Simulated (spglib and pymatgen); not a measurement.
Cs₂LiIr(CN)₆ structure problem

An unreduced description of a crystal follows.

```
Cs2LiIr(CN)6
1.0
    0.00000    -5.42984    -5.42984
   10.85967     5.42984     5.42984
    5.42984     5.42984    10.85967
C Cs Ir Li N
6 2 1 1 6
Direct
  0.97970   0.98444   0.95752
  0.97970   0.61214   0.32982
  0.35200   0.61214   0.70212
  0.72430   0.61214   0.70212
  0.60740   0.98444   0.95752
  0.35200   0.98444   0.32982
  0.91585   0.04829   0.32982
  0.41585   0.54829   0.32982
  0.16585   0.79829   0.32982
  0.66585   0.29829   0.32982
  0.04875   0.50399   0.91842
  0.28295   0.09259   0.74122
  0.87155   0.50399   0.32982
  0.46015   0.50399   0.91842
  0.87155   0.09259   0.74122
  0.46015   0.09259   0.32982
```

### Question
Reduce this cell to its standard setting and name the space group.

### Answer
Cubic, point group m-3m, Pearson symbol cF64; the primitive cell holds 16 atoms. Sites, in one of the equivalent choices of origin:

Space group Fm-3m (No. 225); a = 10.860 Å, b = 10.860 Å, c = 10.860 Å, α = 90.00°, β = 90.00°, γ = 90.00°

```
atom  site  symmetry       x       y       z
----  ----  --------  ------  ------  ------
Cs      8c      -43m  0.2500  0.2500  0.2500
Li      4b      m-3m  0.5000  0.5000  0.5000
Ir      4a      m-3m  0.0000  0.0000  0.0000
C      24e      4m.m  0.0000  0.0000  0.1862
N      24e      4m.m  0.0000  0.0000  0.2943
```

Coordinates from mp-574653 of the Materials Project (computed, not measured). By spglib and pymatgen, symprec 0.01 Å.
